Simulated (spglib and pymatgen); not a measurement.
Space group Pm-3m (No. 221); a = b = c = 3.815 Å, α = β = γ = 90.00°

| atom | site | symmetry | x | y | z |
|---|---|---|---|---|---|
| Na | 1a | m-3m | 0.0000 | 0.0000 | 0.0000 |
| Tc | 1b | m-3m | 0.5000 | 0.5000 | 0.5000 |
| O | 3c | 4/mm.m | 0.0000 | 0.5000 | 0.5000 |

All O atoms are moved by 0.15 Å along [110], the rest is kept.

Q: Give the symmetry of the changed crystal and its independent sites.

A: Orthorhombic, point group mm2 (order 4, from 48), Pearson symbol oS10. (No energy is implied.) Sites in one of the equivalent settings:

Space group Amm2 (No. 38); a = 3.815 Å, b = c = 5.396 Å, α = β = γ = 90.00°

```json
[
 {"atom": "Na", "site": "2a", "symmetry": "mm2", "x": "0.0000", "y": "0.0000", "z": "0.0000"},
 {"atom": "Tc", "site": "2b", "symmetry": "mm2", "x": "0.5000", "y": "0.0000", "z": "0.5000"},
 {"atom": "O", "site": "2a", "symmetry": "mm2", "x": "0.0000", "y": "0.0000", "z": "0.5278"},
 {"atom": "O", "site": "4e", "symmetry": "m..", "x": "0.5000", "y": "0.2500", "z": "0.2778"}
]
```

Structure: Materials Project mp-977176, relaxed with DFT. Worked out with spglib and pymatgen to 0.01 Å.
